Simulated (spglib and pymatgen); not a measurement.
Here is the system:

```xyz
4
Lattice="1.8815 1.0863 6.7705 -1.8815 1.0863 6.7705 0.0000 -2.1726 6.7705" Properties=species:S:1:pos:R:3 pbc="T T T"
Na     0.0000     0.0000    10.1558
V      1.8815     1.0863     6.7705
Se     0.0000     0.0000     5.3600
Se     0.0000     0.0000    14.9516
```

Problem. What is the symmetry of this crystal? Give space group, standard cell and sites.

Solution. Trigonal, point group -3m, Pearson symbol hR4; the primitive cell holds 4 atoms. Sites, in one of the equivalent choices of origin:

Space group R-3m, hexagonal axes (No. 166); a = b = 3.7631 Å, c = 20.3116 Å, α = β = 90.00°, γ = 120.00°

```
atom  site  symmetry       x       y       z
----  ----  --------  ------  ------  ------
Na      3b       -3m  0.0000  0.0000  0.5000
V       3a       -3m  0.0000  0.0000  0.0000
Se      6c        3m  0.0000  0.0000  0.2639
```

The structure is the DFT-relaxed one (GGA, GGA+U or r2SCAN) of Materials Project entry mp-3567. (spglib and pymatgen; tolerance 0.01 Å.)
